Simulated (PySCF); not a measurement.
Gas-phase reaction: SnH4 + HF ⇌ SnH3F + 2 H

Method: PySCF energies plus ideal-gas RRHO corrections (1 bar). † marks an energy on the PBE0/def2-TZVP geometry and frequencies; other levels use their own. CCSD(T) freezes the core. Open shells (unrestricted): H (multiplicity 2); the rest are closed-shell singlets. Sn: scalar-relativistic def2 core potential, no spin-orbit coupling. SnH3F: computed as isolated molecules; such fragments, hydroxides, amides, oligomers or adducts are transient or little studied in the gas. CCSD(T) isn't extrapolated to the basis-set limit; its ΔH°(298 K) is 376.4 kJ in def2-SVP and 397.9 kJ in def2-TZVPP. The harmonic model lacks anharmonicity and excited electronic states, which grow with temperature; levels with a mode under 35 cm⁻¹ are left out.

ΔH° and ΔS° at 298 K: CCSD(T)/def2-TZVPP† 398 kJ, 92 J/K; HF/def2-TZVP† 284 kJ, 92 J/K; M06-2X/def2-TZVP† 362 kJ, 92 J/K; PBE/def2-SVP 360 kJ, 92 J/K; PBE/def2-TZVP† 367 kJ, 92 J/K.

Question: With the heat capacities included, give log10 K (1 bar) at 600, 1200, 1400, 1800, 2000 K from CCSD(T)/def2-TZVPP†, HF/def2-TZVP†, M06-2X/def2-TZVP†, PBE/def2-SVP, PBE/def2-TZVP†.

Answer: 
| T (K) | CCSD(T)/def2-TZVPP† | HF/def2-TZVP† | M06-2X/def2-TZVP† | PBE/def2-SVP | PBE/def2-TZVP† |
|---|---|---|---|---|---|
| 600 | -29.6 | -19.7 | -26.5 | -26.4 | -26.9 |
| 1200 | -11.9 | -6.9 | -10.3 | -10.3 | -10.5 |
| 1400 | -9.3 | -5.0 | -8.0 | -7.9 | -8.1 |
| 1800 | -5.8 | -2.5 | -4.8 | -4.7 | -4.9 |
| 2000 | -4.6 | -1.6 | -3.7 | -3.6 | -3.8 |
